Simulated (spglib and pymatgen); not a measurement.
Film: InCo3N, Pm-3m (No. 221), a = b = c = 3.8271 Å, α = β = γ = 90.00°.

Substrate: MgO, Fm-3m (No. 225), a = b = c = 4.1940 Å, α = β = γ = 90.00°; face (111).

Problem. Find a small coincidence cell for low-index faces of InCo3N on MgO (111), and its misfit.

Solution. One answer among several that fit: lattice matching after Zur and McGill, cells up to 250 Å², about 3 % in length and 1 % in angle, strain as put on the film; geometry alone, chemistry at the interface ignored.

```
film face  film meshes  substrate meshes  area (Å²)  side 1 (Å)  side 2 (Å)  angle (°)  strain 1 (%)  strain 2 (%)
---------  -----------  ----------------  ---------  ----------  ----------  ---------  ------------  ------------
(001)               14                27      205.6       10.69       19.45       81.5          -1.2          +1.6
(110)               10                27      205.6       12.93       16.51       74.5          -2.5          +1.7
(111)                4                13       99.0       10.69       10.69       60.0          -1.2          -1.2
(211)             none                 –          –           –           –          –             –             –
```

MgO: The structure is the DFT-relaxed one (GGA, GGA+U or r2SCAN) of Materials Project entry mp-1265.

Structure: Materials Project mp-1068786, relaxed with DFT. (spglib and pymatgen; tolerance 0.01 Å.)
